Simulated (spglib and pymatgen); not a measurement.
Er3Pt: orthorhombic, a = 6.9629 Å, b = 9.5040 Å, c = 6.3934 Å, α = 90.00°, β = 90.00°, γ = 90.00°.

Task: Compute d for (-2 -1 3) and (3 -1 0) and their interplanar angle.

Result: d(-2 -1 3) = 1.785 Å, d(3 -1 0) = 2.255 Å, angle between normals 117.0°; both lie in the zone [395].

Task: Give the spacings of the planes (0 -2 3) and (-1 3 2) and the angle between them.

Result: d(0 -2 3) = 1.945 Å, d(-1 3 2) = 2.141 Å, angle between normals 70.5°; both lie in the zone [-13 -3 -2].

Task: Compute d for (211) and (0 3 -2) and their interplanar angle.

Result: d(211) = 2.911 Å, d(0 3 -2) = 2.250 Å, angle between normals 95.9°; both lie in the zone [-5 4 6].

The structure is the DFT-relaxed one (GGA, GGA+U or r2SCAN) of Materials Project entry mp-1189835. Worked out with spglib and pymatgen to 0.01 Å.
